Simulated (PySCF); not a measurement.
Gas-phase reaction: GeS + 4 O → GeO₂ + SO₂

Method: PySCF energies plus ideal-gas RRHO corrections (1 bar). † marks an energy on the PBE0/def2-TZVP geometry and frequencies; other levels use their own. 6-31G* has spherical d functions here. Open shells (unrestricted): O (multiplicity 3, electronic degeneracy 9); the rest are closed-shell singlets. Spin-orbit splitting is ignored; it lowers the true energy and changes the entropy of O. Ge: all electrons, no relativistic terms. GeO₂: computed as isolated molecules; such fragments, hydroxides, amides, oligomers or adducts are transient or little studied in the gas. The harmonic model lacks anharmonicity and excited electronic states, which grow with temperature; levels with a mode under 35 cm⁻¹ are left out.

ΔH° and ΔS° at 298 K: BLYP/def2-TZVP† -1545 kJ, -390 J/K; HF/6-31G* -292 kJ, -391 J/K; PBE/def2-SVP -1533 kJ, -387 J/K.

Q: With the heat capacities included, give log10 K (1 bar) at 500, 1200, 1400, 1600, 2500 K from BLYP/def2-TZVP†, HF/6-31G*, PBE/def2-SVP.

A: 
| T (K) | BLYP/def2-TZVP† | HF/6-31G* | PBE/def2-SVP |
|---|---|---|---|
| 500 | 140.9 | 10.0 | 139.8 |
| 1200 | 46.2 | -8.4 | 45.9 |
| 1400 | 36.5 | -10.3 | 36.3 |
| 1600 | 29.3 | -11.7 | 29.1 |
| 2500 | 11.0 | -15.3 | 11.0 |
